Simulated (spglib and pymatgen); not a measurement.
A powder of CeSiRu is tetragonal.

Simulated powder pattern, Cu Kα, λ = 1.54184 Å (kinematic, ideal powder, no thermal factors, no anomalous dispersion; the 18 strongest lines at most, above 1 %, up to 2θ = 90°):

| 2θ (°) | I/Imax (%) |
|---|---|
| 12.83 | 36 |
| 24.75 | 78 |
| 32.73 | 91 |
| 33.57 | 64 |
| 39.18 | 27 |
| 39.98 | 100 |
| 42.91 | 69 |
| 50.17 | 24 |
| 55.55 | 29 |
| 57.76 | 20 |
| 59.49 | 31 |
| 62.19 | 12 |
| 62.30 | 22 |
| 72.18 | 17 |
| 74.58 | 19 |
| 76.01 | 13 |
| 76.11 | 15 |
| 76.64 | 29 |

Task: Assign Miller indices and find the cell.

Result: Centring P, a = b = 4.2153 Å, c = 6.8985 Å, α = β = γ = 90.00°. Lines: 12.83° (001), 24.75° (101), 32.73° (111), 33.57° (102), 39.18° (003), 39.98° (112), 42.91° (200), 50.17° (211), 55.55° (212), 57.76° (104), 59.49° (203), 62.19° (114), 62.30° (220), 72.18° (311), 74.58° (214), 76.01° (115), 76.11° (223), 76.64° (312). The structure behind the pattern has space group P4/nmm, origin choice 1 (No. 129); the lines alone need not fix it.

The structure is the DFT-relaxed one (GGA, GGA+U or r2SCAN) of Materials Project entry mp-8653. (spglib and pymatgen; tolerance 0.01 Å.)
